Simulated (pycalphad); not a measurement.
Computed with pycalphad from the COST 507 light-alloy database (1999), at 1 atm. The database dates from 1999; later assessments differ in places, in temperatures and in the compounds included. Phase fractions are per mole of atoms. Diffusion is slow at the low end, where real alloys seldom reach equilibrium.

Question: Give the equilibrium state of Al-2.09Mg-0.3Li (at.%) at 360 K.

Answer: 
```
T = 360.00 K, P = 101325 Pa, N = 1 mol of atoms
G = -10640 J/mol, H = 1549 J/mol, S = 33.86 J/(mol K)  (SER reference)
chemical potentials (J/mol): Al -10381, Mg -17340, Li -48143
phase             fraction      x(Al)      x(Mg)      x(Li)
FCC_A1              0.9770     0.9847     0.0122     0.0031
ALMG_BETA           0.0230     0.6114     0.3886       none
```

Question: Give the equilibrium state of Al-2.09Mg-0.3Li (at.%) at 920 K.

Answer: 
```
T = 920.00 K, P = 101325 Pa, N = 1 mol of atoms
G = -38032 J/mol, H = 23498 J/mol, S = 66.88 J/(mol K)  (SER reference)
chemical potentials (J/mol): Al -37140, Mg -71196, Li -97156
phase             fraction      x(Al)      x(Mg)      x(Li)
LIQUID              0.5618     0.9673     0.0298     0.0029
FCC_A1              0.4382     0.9874     0.0095     0.0031
```

Database names, with the compositions (at.%) that they take in these runs: ALMG_BETA: Al 61 Mg 39. FCC_A1 is fcc. An entry "none" or "no" means that the model of the phase leaves that element out.
